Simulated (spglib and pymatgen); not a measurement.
An unreduced description of a crystal follows.

```yaml
crystal:
  lattice:
    - [0.00000, 8.63873, 5.80758]
    - [-7.34717, 0.00000, 5.80758]
    - [7.34717, 0.00000, 0.00000]
  atoms:
    - { symbol: Fe, position: [0.38983, 0.72053, 0.49068] }
    - { symbol: Fe, position: [0.09599, 0.01437, 0.99752] }
    - { symbol: Fe, position: [0.88983, 0.22053, 0.70368] }
    - { symbol: Fe, position: [0.59599, 0.51437, 0.78452] }
    - { symbol: Mn, position: [0.24291, 0.61684, 0.99349] }
    - { symbol: Mn, position: [0.74291, 0.11684, 0.99349] }
    - { symbol: Mn, position: [0.74291, 0.61806, 0.49471] }
    - { symbol: Mn, position: [0.24291, 0.11806, 0.49471] }
    - { symbol: O, position: [0.03850, 0.81306, 0.29716] }
    - { symbol: O, position: [0.24291, 0.10033, 0.97698] }
    - { symbol: O, position: [0.81366, 0.29670, 0.02276] }
    - { symbol: O, position: [0.68505, 0.92531, 0.96326] }
    - { symbol: O, position: [0.53850, 0.83066, 0.59986] }
    - { symbol: O, position: [0.30077, 0.30959, 0.84754] }
    - { symbol: O, position: [0.94732, 0.42184, 0.40594] }
    - { symbol: O, position: [0.31366, 0.79670, 0.32394] }
    - { symbol: O, position: [0.44732, 0.40424, 0.67344] }
    - { symbol: O, position: [0.17216, 0.93820, 0.16426] }
    - { symbol: O, position: [0.53850, 0.31306, 0.08226] }
    - { symbol: O, position: [0.67216, 0.43820, 0.46544] }
    - { symbol: O, position: [0.94732, 0.90424, 0.88834] }
    - { symbol: O, position: [0.24291, 0.63457, 0.51122] }
    - { symbol: O, position: [0.18505, 0.42531, 0.64066] }
    - { symbol: O, position: [0.74291, 0.13457, 0.51122] }
    - { symbol: O, position: [0.74291, 0.60033, 0.97698] }
    - { symbol: O, position: [0.44732, 0.92184, 0.19104] }
    - { symbol: O, position: [0.80077, 0.80959, 0.52494] }
    - { symbol: O, position: [0.03850, 0.33066, 0.81476] }
    - { symbol: Y, position: [0.07375, 0.53661, 0.28042] }
    - { symbol: Y, position: [0.57375, 0.03661, 0.54610] }
    - { symbol: Y, position: [0.41207, 0.19829, 0.20778] }
    - { symbol: Y, position: [0.91207, 0.69829, 0.94210] }
```

Q: What is the symmetry of this crystal? Give space group, standard cell and sites.

A: Orthorhombic, point group mmm, Pearson symbol oP32; the primitive cell holds 32 atoms. Sites, in one of the equivalent choices of origin:

Space group Pbam (No. 55); a = 7.347 Å, b = 8.639 Å, c = 5.808 Å, α = β = γ = 90.00°

```csv
atom,site,symmetry,x,y,z
Y,4h,..m,0.3672,0.3308,0.5000
Mn,4f,..2,0.0000,0.5000,0.2506
Fe,4g,..m,0.1065,0.1469,0.0000
O,4e,..2,0.0000,0.0000,0.2329
O,4g,..m,0.3494,0.0707,0.0000
O,8i,1,0.1074,0.2956,0.2588
O,4h,..m,0.3387,0.0579,0.5000
```

Structure: Materials Project mp-1207651, relaxed with DFT. Analysis: spglib and pymatgen, 0.01 Å.
